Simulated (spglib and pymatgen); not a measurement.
Space group I4₁32 (No. 214); a = b = c = 10.461 Å, α = β = γ = 90.00°

```json
[
 {"atom": "Ag", "site": "24f", "symmetry": "2..", "x": "0.0000", "y": "0.2500", "z": "0.3582"},
 {"atom": "Te", "site": "16e", "symmetry": ".3.", "x": "0.2703", "y": "0.2703", "z": "0.2703"},
 {"atom": "Au", "site": "8a", "symmetry": ".32", "x": "0.1250", "y": "0.1250", "z": "0.1250"}
]
```

**Question.** Do the factor-group analysis of the Γ-point phonons.

**Answer.** Point group 432, 24 atoms in the primitive cell, 72 modes. Γ = 2A1 + 3A2 + 5E + 10T1 + 9T2. Acoustic: T1. IR active: 9T1. Raman active: 2A1 + 5E + 9T2. Silent: 3A2. (Labels as in phonopy's character tables, standard setting.)

Coordinates from mp-5710 of the Materials Project (computed, not measured). By spglib and pymatgen, symprec 0.01 Å.
